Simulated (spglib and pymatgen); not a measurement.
Total pair distribution g(r) of the ideal crystal, all pairs weighted alike, broadened by a Gaussian of σ = 0.08 Å:

```
r (Å) | g(r)
      1.4 |  0.00
      1.5 |  0.02
      1.6 | ##### 0.41
      1.7 | #################### 1.58
      1.8 | ################ 1.27
      1.9 | ### 0.24
      2.0 | ##### 0.40
      2.1 | ####################### 1.82
      2.2 | ############################ 2.18
      2.3 | ########## 0.79
      2.4 | ###### 0.49
      2.5 | ####### 0.57
      2.6 | ########### 0.89
      2.7 | ############################## 2.34
      2.8 | ############################ 2.20
      2.9 | ################# 1.31
      3.0 | ########### 0.87
      3.1 | ####### 0.57
      3.2 | ####### 0.57
      3.3 | #### 0.33
      3.4 | ############# 1.00
      3.5 | ################### 1.48
      3.6 | ########## 0.76
      3.7 | #### 0.34
      3.8 | ####### 0.57
      3.9 | ########### 0.89
      4.0 | ######### 0.74
      4.1 | ################# 1.36
      4.2 | #################### 1.55
      4.3 | ############# 0.98
      4.4 | ############# 0.99
      4.5 | ############### 1.19
      4.6 | ################## 1.37
      4.7 | ################### 1.49
      4.8 | ########### 0.82
      4.9 | ###### 0.49
      5.0 | ########## 0.76
      5.1 | ############ 0.90
      5.2 | ########### 0.87
      5.3 | ############# 1.04
      5.4 | ############## 1.07
      5.5 | ################# 1.29
      5.6 | ##################### 1.61
      5.7 | ############### 1.19
      5.8 | ############## 1.07
      5.9 | ############### 1.20
      6.0 | ############### 1.17
```

To which candidate does the pair distribution belong?
A) Dy2(NiB2)3, Cmmm (No. 65), a = 7.6797 Å, b = 8.6431 Å, c = 3.4719 Å, α = β = γ = 90.00°
B) Dy(NiGe)2, I4/mmm (No. 139), a = b = 4.0357 Å, c = 9.6879 Å, α = β = γ = 90.00°
C) Ni6Ge2B, P-62m (No. 189), a = b = 6.1405 Å, c = 2.9295 Å, α = β = 90.00°, γ = 120.00°
D) DySiNi4, Cmmm (No. 65), a = 5.0100 Å, b = 8.0930 Å, c = 3.9113 Å, α = β = γ = 90.00°

A, Dy2(NiB2)3, Cmmm (No. 65), a = 7.6797 Å, b = 8.6431 Å, c = 3.4719 Å, α = β = γ = 90.00°

Other candidates: DySiNi4, DFT-relaxed, Materials Project mp-1077126; Dy(NiGe)2, DFT-relaxed, Materials Project mp-21415; Ni6Ge2B, DFT-relaxed, Materials Project mp-1078540.

Coordinates from mp-1103438 of the Materials Project (computed, not measured). (spglib and pymatgen; tolerance 0.01 Å.)
